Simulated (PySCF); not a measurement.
Gas-phase reaction: 3 GeH₂ + 3 H₂ + c-Si₃H₆ ⇌ 3 H₃SiGeH₃

Computed with PySCF and rigid-rotor harmonic-oscillator thermochemistry at 1 bar. † marks an energy on the PBE0/def2-TZVP geometry and frequencies; other levels use their own. CCSD(T) freezes the core. 6-31G* has spherical d functions here. All species are closed-shell singlets. B3LYP is the form with VWN-RPA correlation. Ge: all electrons, no relativistic terms. GeH₂, c-Si₃H₆: computed as isolated molecules; such fragments, hydroxides, amides, oligomers or adducts are transient or little studied in the gas. CCSD(T) isn't extrapolated to the basis-set limit.

| level | ΔH°(298 K), kJ |
|---|---|
| B3LYP/6-31G* | -637 |
| CCSD(T)/def2-TZVPP† | -717 |
| M06-2X/def2-TZVP† | -656 |
| PBE/def2-TZVP† | … |
| PBE0/def2-QZVP† | … |
| PBE0/def2-SVP† | … |
| r2SCAN/def2-TZVP† | … |
| ωB97X-V/def2-TZVP† | -725 |

Problem. Fill in the missing entries.

Solution. 
- PBE/def2-TZVP†, ΔH°(298 K), kJ: -660
- PBE0/def2-QZVP†, ΔH°(298 K), kJ: -708
- PBE0/def2-SVP†, ΔH°(298 K), kJ: -734
- r2SCAN/def2-TZVP†, ΔH°(298 K), kJ: -723
